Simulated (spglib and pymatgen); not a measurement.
HoScS₃: orthorhombic, a = 6.9919 Å, b = 6.3700 Å, c = 9.5392 Å, α = 90.00°, β = 90.00°, γ = 90.00°.

### Question
Compute d for (-1 -1 3) and (-1 3 1) and their interplanar angle.

### Answer
d(-1 -1 3) = 2.635 Å, d(-1 3 1) = 1.987 Å, angle between normals 96.2°; both lie in the zone [-5 -1 -2].

### Question
Compute d for (-1 3 2) and (1 -1 0) and their interplanar angle.

### Answer
d(-1 3 2) = 1.869 Å, d(1 -1 0) = 4.709 Å, angle between normals 146.2°; both lie in the zone [1 1 -1].

### Question
Give the spacings of the planes (-2 0 3) and (211) and the angle between them.

### Answer
d(-2 0 3) = 2.352 Å, d(211) = 2.918 Å, angle between normals 109.6°; both lie in the zone [-3 8 -2].

The structure is the DFT-relaxed one (GGA, GGA+U or r2SCAN) of Materials Project entry mp-1189393. Analysis: spglib and pymatgen, 0.01 Å.
